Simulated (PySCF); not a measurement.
Mean harmonic wavenumber (cm⁻¹) of eight compounds of closed-shell metals: PBE-D3(BJ) beside B3LYP-D3(BJ), computed with PySCF for isolated molecules in the bases named; differences from unrounded values. The eight are the first of their class met in an unordered collection, after screening for sound electronic states; none was chosen by its value. Each level has its own optimised geometry.

```
molecule                                                                                                                                         basis  B3LYP-D3(BJ)  PBE-D3(BJ)  difference
--------------------------------------------------------------------------------------------------------------------------------------------  --------  ------------  ----------  ----------
Al(H)(Me)2(NH3) (C₂H₁₀AlN), SMILES N.[AlH]([CH3])[CH3] (of its parts, which are bonded in the computed structure), neutral, multiplicity 1    def2-SVP          1411        1377         -33
Al(F)(Br)(Me) (CH3AlBrF), SMILES [Br][Al]([CH3])[F]                                                                                           def2-SVP          1147        1120         -27
Al(H)(F)2(AsH3) (AlAsF₂H₄), SMILES [AsH3].[F][AlH][F] (of its parts, which are bonded in the computed structure), neutral, multiplicity 1     def2-SVP           888         861         -27
Al(OH)3(SH2) (AlH5O3S), SMILES S.[OH][Al]([OH])[OH] (of its parts, which are bonded in the computed structure), neutral, multiplicity 1       def2-SVP          1063        1036         -27
Al(F)(NCO)(OH) (CHAlFNO₂), SMILES O=C=[N][Al]([OH])[F]                                                                                        def2-SVP           888         863         -24
Al(F)(Me)2(OH2) (C2H8AlFO), SMILES O.[F][Al]([CH3])[CH3] (of its parts, which are bonded in the computed structure), neutral, multiplicity 1  def2-SVP          1309        1280         -30
Al(AsH2)(F)(OMe) (CH5AlAsFO), SMILES [O]([Al]([AsH2])[F])C                                                                                    def2-SVP          1102        1071         -31
Ga(H)2(Et) (C2H7Ga), SMILES C[CH2][GaH2]                                                                                                      def2-SVP          1402        1367         -34
```

PBE-D3(BJ) lies below B3LYP-D3(BJ) in 8 and above it in 0 of the eight; the mean signed difference is -29 and the largest -34 cm⁻¹.
